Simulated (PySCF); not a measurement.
Cl3Si, charge -1, singlet, geometry from GFN2-xTB of the parent state (a state made from the parent by changing its charge) (in this run its highest filled SCF level lies above zero, so its values depend strongly on the basis, on diffuse functions most of all); SVWN5/STO-3G (PySCF).

Here is a job for PySCF.
```python
from pyscf import gto, scf, dft

mol = gto.M(
    atom='''
Cl    1.85834472   -0.43964347   -0.16627542
Si    0.00366610   -0.01083797    0.52515717
Cl   -1.31430510   -1.38571251   -0.16365187
Cl   -0.54705876    1.83428137   -0.10255510
''',
    basis='sto-3g',
    charge=-1,
    verbose=5,
)

mf = dft.RKS(mol)
mf.xc = 'lda,vwn'
mf.kernel()
mf.analyze()
```

Task: What does PySCF print? Leave out banner, timings and long lists.

Result: 
```
PySCF version 2.14.0

[INPUT] verbose = 5
[INPUT] max_memory = 4000
[INPUT] num. atoms = 4
[INPUT] num. electrons = 66
[INPUT] charge = -1
[INPUT] spin (= nelec alpha-beta = 2S) = 0
[INPUT] symmetry False subgroup None
[INPUT] Mole.unit = angstrom
[INPUT] Symbol           X                Y                Z      unit          X                Y                Z       unit  Magmom
[...]
[INPUT] ---------------- BASIS SET ----------------
[INPUT] l, kappa, [nprim/nctr], expnt,             c_1 c_2 ...
[INPUT] Cl
[...]
                                109.5358542       0.5353281423
                                29.64467686       0.4446345422
[...]
                                9.053563477       0.3995128261
                                2.944499834       0.7001154689
[...]
                                0.5940934274      0.2255954336
                                0.232524141       0.900398426
[...]
                                9.053563477       0.6076837186
                                2.944499834       0.3919573931
[...]
                                0.5940934274      0.5951670053
                                0.232524141       0.462001012
[INPUT] Si
[...]
                                74.28083305       0.5353281423
                                20.10329229       0.4446345422
[...]
                                5.389706871       0.3995128261
                                1.752899952       0.7001154689
[...]
                                0.4125648801      0.2255954336
                                0.1614750979      0.900398426
[...]
                                5.389706871       0.6076837186
                                1.752899952       0.3919573931
[...]
                                0.4125648801      0.5951670053
                                0.1614750979      0.462001012

nuclear repulsion = 325.137344494937
number of shells = 20
number of NR pGTOs = 108
number of NR cGTOs = 36
basis = sto-3g
ecp = {}

******** <class 'pyscf.dft.rks.RKS'> ********
method = RKS
initial guess = minao
damping factor = 0
level_shift factor = 0
DIIS = <class 'pyscf.scf.diis.CDIIS'>
diis_start_cycle = 1
diis_space = 8
diis_damp = 0
SCF conv_tol = 1e-09
SCF conv_tol_grad = None
SCF max_cycles = 50
direct_scf = True
direct_scf_tol = 1e-13
XC library pyscf.dft.libxc version 7.1.2
    S. Lehtola, C. Steigemann, M. J. T. Oliveira, and M. A. L. Marques,  SoftwareX 7, 1–5 (2018)
XC functionals = lda,vwn
    P. A. M. Dirac,  Math. Proc. Cambridge Philos. Soc. 26, 376 (1930)
    F. Bloch,  Z. Phys. 57, 545 (1929)
    S. H. Vosko, L. Wilk, and M. Nusair,  Can. J. Phys. 58, 1200 (1980)
radial grids:
    Treutler-Ahlrichs [JCP 102, 346 (1995); DOI:10.1063/1.469408] (M4) radial grids

becke partition: Becke, JCP 88, 2547 (1988); DOI:10.1063/1.454033
pruning grids: <function nwchem_prune>
grids dens level: 3
symmetrized grids: False
atomic radii adjust function: <function treutler_atomic_radii_adjust>
small_rho_cutoff = 0
Set gradient conv threshold to 3.16228e-05
Initial guess from minao.
atom Cl rad-grids = 80, ang-grids = [ 50  50  50  50  50  50  50  50  50  50  50  50  50  50  50  50  50  50
  50  50  50  50  50  50  86  86  86  86  86  86  86  86  86  86  86  86
  86 350 350 350 350 350 350 350 350 350 434 434 434 434 434 434 434 434
 434 434 434 434 434 434 434 434 434 434 350 350 350 350 350 350 350 350
 350 350 350 350 350 350 350 350]
atom Si rad-grids = 80, ang-grids = [ 50  50  50  50  50  50  50  50  50  50  50  50  50  50  50  50  50  50
  50  50  50  50  50  86  86  86  86  86  86  86  86  86  86  86  86  86
 350 350 350 350 350 350 350 350 434 434 434 434 434 434 434 434 434 434
 434 434 434 434 434 434 434 434 350 350 350 350 350 350 350 350 350 350
 350 350 350 350 350 350 350 350]
tot_boxes 1960, boxes in each direction [12 12  8]
Padding 4 grids
tot grids = 75824
nelec by numeric integration = 64.35490292611463
[...]
converged SCF energy = -1646.00207023406
Total Energy =                       -1646.002070234062103
[...]
3 Cl 2pz        -0.00088  -0.00736   0.00599  -0.00108  -0.01065
3 Cl 3px        -0.18636  -0.03919   0.07647   0.67921  -0.15493
3 Cl 3py        -0.24449   0.13282   0.18781   0.17255   0.34643
3 Cl 3pz         0.06810   0.50918  -0.36042   0.06492   0.65859
               #31       #32       #33       #34       #35
0 Cl 1s         -0.00000   0.00000  -0.00021   0.00034   0.00006
0 Cl 2s         -0.00083  -0.00000   0.00382  -0.00574  -0.00102
0 Cl 3s         -0.00753   0.00000  -0.05416   0.10120   0.02012
0 Cl 2px         0.00609  -0.00226  -0.00629   0.01103   0.00271
0 Cl 2py         0.00126  -0.00950   0.00137  -0.00264   0.00493
0 Cl 2pz         0.00804  -0.00018   0.00690   0.00083  -0.00070
0 Cl 3px        -0.33444   0.13378   0.19556  -0.32007  -0.07568
0 Cl 3py        -0.08578   0.56145  -0.04165   0.07699  -0.14440
0 Cl 3pz        -0.49857   0.01064  -0.26101  -0.03798   0.01948
1 Si 1s         -0.00000   0.00000   0.00154  -0.00145  -0.00000
1 Si 2s          0.00000  -0.00000  -0.01261   0.01557   0.00000
1 Si 3s          0.00000   0.00000   0.60263  -0.35029  -0.00000
1 Si 2px        -0.00022   0.00000  -0.00010  -0.00022  -0.00428
1 Si 2py        -0.00011   0.00000   0.00030   0.00065  -0.03931
1 Si 2pz        -0.00000   0.00000  -0.01439  -0.03134  -0.00078
1 Si 3px        -0.04745  -0.00000   0.00384   0.00501   0.09170
1 Si 3py        -0.02497  -0.00000  -0.01136  -0.01482   0.84289
1 Si 3pz        -0.00018  -0.00000   0.55036   0.71776   0.01676
2 Cl 1s          0.00000   0.00000  -0.00021   0.00034   0.00038
2 Cl 2s          0.00104   0.00000   0.00382  -0.00573  -0.00648
2 Cl 3s          0.00946   0.00000  -0.05416   0.10120   0.12803
2 Cl 2px         0.00570  -0.00710   0.00453  -0.00778  -0.00900
2 Cl 2py         0.00432   0.00671   0.00459  -0.00825  -0.00458
2 Cl 2pz        -0.01008   0.00019   0.00689   0.00084  -0.00503
2 Cl 3px        -0.31511   0.41941  -0.14121   0.22557   0.24739
2 Cl 3py        -0.22922  -0.39650  -0.14207   0.23969   0.11794
2 Cl 3pz         0.62481  -0.01110  -0.26073  -0.03843   0.14027
3 Cl 1s         -0.00000  -0.00000  -0.00021   0.00034  -0.00044
3 Cl 2s         -0.00021   0.00000   0.00382  -0.00574   0.00750
3 Cl 3s         -0.00193  -0.00000  -0.05416   0.10120  -0.14815
3 Cl 2px         0.00359   0.00936   0.00191  -0.00323   0.00523
3 Cl 2py         0.00251   0.00279  -0.00638   0.01084  -0.01012
3 Cl 2pz         0.00210  -0.00001   0.00668   0.00121   0.00554
3 Cl 3px        -0.22196  -0.55319  -0.05977   0.09362  -0.14513
3 Cl 3py        -0.14358  -0.16496   0.19973  -0.31409   0.27075
3 Cl 3pz        -0.12962   0.00045  -0.25425  -0.04894  -0.15490
               #36
0 Cl 1s         -0.00048
0 Cl 2s          0.00807
0 Cl 3s         -0.15945
0 Cl 2px        -0.01138
0 Cl 2py         0.00329
0 Cl 2pz         0.00637
0 Cl 3px         0.30564
0 Cl 3py        -0.08990
0 Cl 3pz        -0.17781
1 Si 1s          0.00000
1 Si 2s         -0.00000
1 Si 3s          0.00000
1 Si 2px        -0.03932
1 Si 2py         0.00427
1 Si 2pz         0.00036
1 Si 3px         0.84304
1 Si 3py        -0.09156
1 Si 3pz        -0.00778
2 Cl 1s          0.00029
2 Cl 2s         -0.00492
2 Cl 3s          0.09715
2 Cl 2px        -0.00185
2 Cl 2py        -0.00818
2 Cl 2pz        -0.00395
2 Cl 3px         0.04283
2 Cl 3py         0.22647
2 Cl 3pz         0.11028
3 Cl 1s          0.00019
3 Cl 2s         -0.00315
3 Cl 3s          0.06230
3 Cl 2px         0.00347
3 Cl 2py         0.00594
3 Cl 2pz        -0.00233
3 Cl 3px        -0.10413
3 Cl 3py        -0.16311
3 Cl 3pz         0.06527
 ** Mulliken pop on meta-lowdin orthogonal AOs  **
 ** Mulliken pop  **
[...]
 ** Mulliken atomic charges  **
charge of    0Cl =     -0.38720
charge of    1Si =      0.16160
charge of    2Cl =     -0.38720
charge of    3Cl =     -0.38720

WARN: System has nonzero charge -1; the dipole moment is origin-dependent.
Location of origin: [0. 0. 0.]

Dipole moment(X, Y, Z, Debye): -0.00400,  0.01183, -0.57302
```
